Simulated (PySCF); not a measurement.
Gas-phase reaction: SiCl3F + Cl = SiCl4 + F

Energies from PySCF, thermal terms from the rigid-rotor harmonic-oscillator model, ideal gas at 1 bar. † marks an energy on the PBE0/def2-TZVP geometry and frequencies; other levels use their own. CCSD(T) freezes the core. 6-31G* has spherical d functions here. Open shells (unrestricted): Cl (multiplicity 2, electronic degeneracy 6), F (multiplicity 2, electronic degeneracy 6); the rest are closed-shell singlets. Spin-orbit splitting is ignored; it lowers the true energy and changes the entropy of Cl, F. B3LYP is the form with VWN-RPA correlation. CCSD(T) isn't extrapolated to the basis-set limit; its ΔH°(298 K) is 174.7 kJ in def2-SVP and 189.8 kJ in def2-TZVPP. The harmonic model lacks anharmonicity and excited electronic states, which grow with temperature; levels with a mode under 35 cm⁻¹ are left out.

ΔH° and ΔS° at 298 K: B3LYP/6-31G* 209 kJ, -7 J/K; CCSD(T)/def2-SVP† 175 kJ, -7 J/K; CCSD(T)/def2-TZVPP† 190 kJ, -7 J/K.

Problem. With the heat capacities included, give log10 K (1 bar) at 500, 600, 800, 2000, 2500 K from B3LYP/6-31G*, CCSD(T)/def2-SVP†, CCSD(T)/def2-TZVPP†.

Solution. 
```
T (K)  B3LYP/6-31G*  CCSD(T)/def2-SVP†  CCSD(T)/def2-TZVPP†
-----  ------------  -----------------  -------------------
500           -22.2              -18.6                -20.2
600           -18.5              -15.6                -16.9
800           -14.0              -11.7                -12.7
2000           -5.7               -4.8                 -5.2
2500           -4.6               -3.9                 -4.2
```
